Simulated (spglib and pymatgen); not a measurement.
Simulated powder pattern, Cu Kα1, λ = 1.54056 Å (kinematic, ideal powder, no thermal factors, no anomalous dispersion; the 14 strongest lines at most, above 1 %, up to 2θ = 90°):

```tsv
2θ (°)	I/Imax (%)
24.68	92
24.93	100
40.83	24
40.95	48
41.08	48
41.46	24
48.32	15
48.34	16
48.48	12
48.55	15
48.74	14
48.96	14
59.80	7.6
75.46	7.3
```

Problem. To which candidate does the pattern belong?
A) In2CuAg(TeSe)2, C2 (No. 5), a = 8.7039 Å, b = 12.4762 Å, c = 6.1818 Å, α = γ = 90.00°, β = 134.40°
B) InGaCuAgTe4, I-4 (No. 82), a = b = 6.3571 Å, c = 12.4619 Å, α = β = γ = 90.00°
C) InGaAg2(TeSe)2, C2 (No. 5), a = 8.9460 Å, b = 12.1329 Å, c = 6.3055 Å, α = γ = 90.00°, β = 134.75°
D) InGaCuAgSe4, I-4 (No. 82), a = b = 5.9534 Å, c = 11.5587 Å, α = β = γ = 90.00°

Solution. A, In2CuAg(TeSe)2, C2 (No. 5), a = 8.7039 Å, b = 12.4762 Å, c = 6.1818 Å, α = γ = 90.00°, β = 134.40°

Other candidates: InGaCuAgTe4, DFT-relaxed, Materials Project mp-1224000; InGaAg2(TeSe)2, DFT-relaxed, Materials Project mp-1223912; InGaCuAgSe4, DFT-relaxed, Materials Project mp-1223732.

Coordinates from mp-1224053 of the Materials Project (computed, not measured). (spglib and pymatgen; tolerance 0.01 Å.)
